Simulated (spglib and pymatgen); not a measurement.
```yaml
crystal:
  lattice:
    - [9.49895, -1.77812, 0.00000]
    - [9.49895, 1.77812, 0.00000]
    - [-0.13796, 0.00000, 12.37011]
  atoms:
    - { symbol: Sc, position: [0.18530, 0.18530, 0.53080] }
    - { symbol: Sc, position: [0.81470, 0.81470, 0.46920] }
    - { symbol: Sc, position: [0.30900, 0.30900, 0.70220] }
    - { symbol: Sc, position: [0.69100, 0.69100, 0.29780] }
    - { symbol: Sc, position: [0.66830, 0.66830, 0.75220] }
    - { symbol: Sc, position: [0.33170, 0.33170, 0.24780] }
    - { symbol: Sc, position: [0.00000, 0.00000, 0.00000] }
    - { symbol: Cl, position: [0.10970, 0.10970, 0.87940] }
    - { symbol: Cl, position: [0.89030, 0.89030, 0.12060] }
    - { symbol: Cl, position: [0.78280, 0.78280, 0.85340] }
    - { symbol: Cl, position: [0.21720, 0.21720, 0.14660] }
    - { symbol: Cl, position: [0.44560, 0.44560, 0.88320] }
    - { symbol: Cl, position: [0.55440, 0.55440, 0.11680] }
    - { symbol: Cl, position: [0.89800, 0.89800, 0.64210] }
    - { symbol: Cl, position: [0.10200, 0.10200, 0.35790] }
    - { symbol: Cl, position: [0.41290, 0.41290, 0.40190] }
    - { symbol: Cl, position: [0.58710, 0.58710, 0.59810] }
```

### Question
Give the reciprocal lattice vectors (with 2π) and the volume of the Brillouin zone.

### Answer
rows in 1/Å:
```
 0.3307  -1.7668   0.0037
 0.3307   1.7668   0.0037
 0.0000   0.0000   0.5079
```

Zone volume 0.5936 Å⁻³.

### Question
How many irreducible k-points remain of a Γ-centred 12×12×4 mesh, with time reversal?

### Answer
164 of 576.

Coordinates from mp-27513 of the Materials Project (computed, not measured). Analysis: spglib and pymatgen, 0.01 Å.
